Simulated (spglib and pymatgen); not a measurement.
Space group Pna2₁ (No. 33); a = 8.781 Å, b = 10.221 Å, c = 4.014 Å, α = β = γ = 90.00°

```csv
atom,site,symmetry,x,y,z
Sb,4a,1,0.1075,0.1303,0.2691
S,4a,1,0.3426,0.4579,0.2606
Br,4a,1,0.0129,0.6876,0.2564
```

The cell is strained by +2 % along [100]; perpendicular directions and fractional coordinates are kept.

Give the symmetry of the changed crystal and its independent sites.

Orthorhombic, point group mm2 (order 4, from 4), Pearson symbol oP12. Sites in one of the equivalent settings:

Space group Pna2₁ (No. 33); a = 8.9566 Å, b = 10.2209 Å, c = 4.0141 Å, α = β = γ = 90.00°

```csv
atom,site,symmetry,x,y,z
Sb,4a,1,0.1075,0.1303,0.2691
S,4a,1,0.3426,0.4579,0.2606
Br,4a,1,0.0129,0.6876,0.2564
```

The structure is the DFT-relaxed one (GGA, GGA+U or r2SCAN) of Materials Project entry mp-1103194. (spglib and pymatgen; tolerance 0.01 Å.)
